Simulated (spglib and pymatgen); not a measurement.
**KEr2Cu3Se5 in Cmcm**

Space group Cmcm (No. 63); a = 4.1111 Å, b = 14.4133 Å, c = 17.0204 Å, α = 90.00°, β = 90.00°, γ = 90.00°

```csv
atom,site,symmetry,x,y,z
K,4c,m2m,0.0000,0.0622,0.7500
Er,8f,m..,0.0000,0.1922,0.0931
Cu,4c,m2m,0.0000,0.6596,0.2500
Cu,8f,m..,0.0000,0.4163,0.0299
Se,8f,m..,0.0000,0.5599,0.1184
Se,4c,m2m,0.0000,0.2491,0.2500
Se,8f,m..,0.0000,0.1660,0.5705
```

Question: Do the factor-group analysis of the Γ-point phonons.

Answer: Point group mmm, 22 atoms in the primitive cell, 66 modes. Γ = 11Ag + 7B1g + 4B2g + 11B3g + 4Au + 11B1u + 11B2u + 7B3u. Acoustic: B1u + B2u + B3u. IR active: 10B1u + 10B2u + 6B3u. Raman active: 11Ag + 7B1g + 4B2g + 11B3g. Silent: 4Au. (Labels as in phonopy's character tables, standard setting.)

Question: Which tensor components does the point group allow?

Answer: 
| Property | Value |
|---|---|
| Point group | mmm |
| Centre of inversion | yes |
| Chiral (Sohncke) group | no |
| Spontaneous polarisation | forbidden |
| Dielectric tensor | 3 independent; non-zero ε11, ε22, ε33 |
| Piezoelectric tensor | all zero |
| Elastic tensor | 9 independent; non-zero C11, C12, C13, C22, C23, C33, C44, C55, C66 |

(Cartesian frame: a along x, b in the xy plane; Voigt indices.)

Structure: Materials Project mp-1192275, relaxed with DFT. (spglib and pymatgen; tolerance 0.01 Å.)
